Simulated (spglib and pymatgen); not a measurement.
Simulated powder pattern, Cu Kα, λ = 1.54184 Å (kinematic, ideal powder, no thermal factors, no anomalous dispersion; the 14 strongest lines at most, above 1 %, up to 2θ = 90°):

```csv
2θ (°),I/Imax (%)
15.03,26
16.82,34
18.10,60
26.22,100
26.41,99
26.43,33
28.91,45
29.23,77
30.80,70
34.02,39
34.90,52
46.68,24
48.61,22
50.45,24
```

Which structure gives this pattern?
A) Ba2CuWO6, I4/mmm (No. 139), a = b = 5.6279 Å, c = 8.9311 Å, α = β = γ = 90.00°
B) Ba2NdCu3O7, Pmmm (No. 47), a = 3.8938 Å, b = 3.9585 Å, c = 11.8995 Å, α = β = γ = 90.00°
C) NdCu(WO4)2, P1 (No. 1), a = 5.1492 Å, b = 6.0995 Å, c = 6.3234 Å, α = 108.43°, β = 92.55°, γ = 112.16°
D) NdCuTeO, P4/nmm, origin choice 1 (No. 129), a = b = 4.1229 Å, c = 9.4076 Å, α = β = γ = 90.00°

C, NdCu(WO4)2, P1 (No. 1), a = 5.1492 Å, b = 6.0995 Å, c = 6.3234 Å, α = 108.43°, β = 92.55°, γ = 112.16°

Other candidates: Ba2NdCu3O7, DFT-relaxed, Materials Project mp-22719; Ba2CuWO6, DFT-relaxed, Materials Project mp-551613; NdCuTeO, DFT-relaxed, Materials Project mp-974307.

Structure: Materials Project mp-1179980, relaxed with DFT. Analysis: spglib and pymatgen, 0.01 Å.
